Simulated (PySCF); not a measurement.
Gas-phase reaction: SiHCl2 + 2 SiH3F = 2 SiH3Cl + F2 + SiH

Method: PySCF energies (xtb for GFN2) plus ideal-gas RRHO corrections (1 bar). † marks an energy on the PBE0/def2-TZVP geometry and frequencies; other levels use their own. CCSD(T) freezes the core. 6-31G* has spherical d functions here. Open shells (unrestricted): SiHCl2 (multiplicity 2), SiH (multiplicity 2, electronic degeneracy 4); the rest are closed-shell singlets. GFN2 has no spin-polarisation term. Spin-orbit splitting is ignored; it lowers the true energy and changes the entropy of SiH. SiHCl2: computed as isolated molecules; such fragments, hydroxides, amides, oligomers or adducts are transient or little studied in the gas. CCSD(T) isn't extrapolated to the basis-set limit; its ΔH°(298 K) is 881.8 kJ in def2-SVP and 939.0 kJ in def2-TZVPP. The harmonic model lacks anharmonicity and excited electronic states, which grow with temperature; levels with a mode under 35 cm⁻¹ are left out.

| level | ΔE electronic, kJ | ΔH°(298 K), kJ | ΔS°(298 K), J/K | ΔG°(800 K), kJ |
|---|---|---|---|---|
| CCSD(T)/def2-SVP† | 893 | 882 | 128 | 778 |
| GFN2-xTB | 892 | 879 | 124 | 779 |
| HF/6-31G* | 955 | 943 | 130 | 837 |
| HF/def2-TZVP† | 999 | 988 | 128 | 884 |
| PBE0/def2-QZVP† | 964 | 953 | 128 | 850 |
| PBE0/def2-SVP† | 916 | 905 | 128 | 801 |
| ωB97M-V/def2-TZVP† | 957 | 946 | 128 | 842 |
ΔH° is lowest at GFN2-xTB and highest at HF/def2-TZVP†. No reference value is set beside these.
